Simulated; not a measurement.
Input file for the program: R-RI-MP2/aug-cc-pV(T+d)Z on CH2O2 (SMILES O=CO) with ghost functions, monomers drawn apart or pushed together. Files ending in .json are basis or fitting sets from the Basis Set Exchange.

Input for the program:
```yaml
crystal:
  periodic: [false, false, false]
  atoms:
    - {symbol: O, position_ang: [-0.75790218, -0.74618789, 4.09678801]}
    - {symbol: C, position_ang: [-0.05002515, 0.01437379, 4.70089308]}
    - {symbol: O, position_ang: [0.82319657, 0.86347782, 4.15590645]}
    - {symbol: H, position_ang: [-0.03320778, 0.10661456, 5.79520949]}
    - {symbol: H, position_ang: [0.78554925, 0.75801580, 3.17853372]}
basis:
  gaussian:
    orbitals: aug-cc-pV_T+d_Z.json
    fitting: {mean_field: def2-universal-JKFIT, correlation: aug-cc-pVTZ-RIFIT.json}
    ghost_atoms:
      - {symbol: P, position_ang: [0.11271033, -0.09738755, 0.65611583]}
      - {symbol: H, position_ang: [0.18997398, -1.50760289, 0.67273164]}
      - {symbol: H, position_ang: [-1.29628603, -0.04425188, 0.57333570]}
      - {symbol: H, position_ang: [0.33793871, 0.03680082, -0.73598400]}
magnetization: {spin_polarized: false}
correlation: {method: mp2, electrons: outside_noble_gas}
scf: {lower_state_search: off}
```

The log:

```
WARN dft: RAYON_NUM_THREADS=1 ignored (pool sized by the plan → 1); use --threads N
Functional definition: HF
these checks for a lower state are left out or cut short: stability, starts, cluster_reference, orbital_swaps, neighbouring_geometries, increment
integrals: 0.33 GiB planned
447 factors; integrals over basis functions are off by at most 1.2e0 eV
mean field: 0.55 GiB planned
mean field evaluation 1: about -5135.7241 eV, gradient 4.1e1 eV
mean field evaluation 2: about -5137.5148 eV, gradient 2.8e1 eV
mean field evaluation 4: about -5138.6878 eV, gradient 1.9e0 eV
mean field evaluation 8: about -5138.6977 eV, gradient 8.7e-7 eV
mean field -5138.69770829 eV, -188.8436576451 hartree, gradient 8.7e-7 eV, S^2 0.000000; 0 other end points of the search recorded, 0 dependent functions left out
3 core orbitals not correlated
695 factors; their error is unknown
reference -5138.69770829 eV, -188.8436576451 hartree; 9, 9 occupied and 296, 296 virtual orbitals, 695 factors
second order -17.49171276 eV of doubles, -0.00000000 eV of singles
Total energy: -5156.18942104 eV, -189.4864662326 hartree
Checks for a lower state left out: stability, starts, cluster_reference, orbital_swaps, neighbouring_geometries, increment
```

Self-consistency was reached.

Cost: about 2.9 core-seconds (a rough figure).
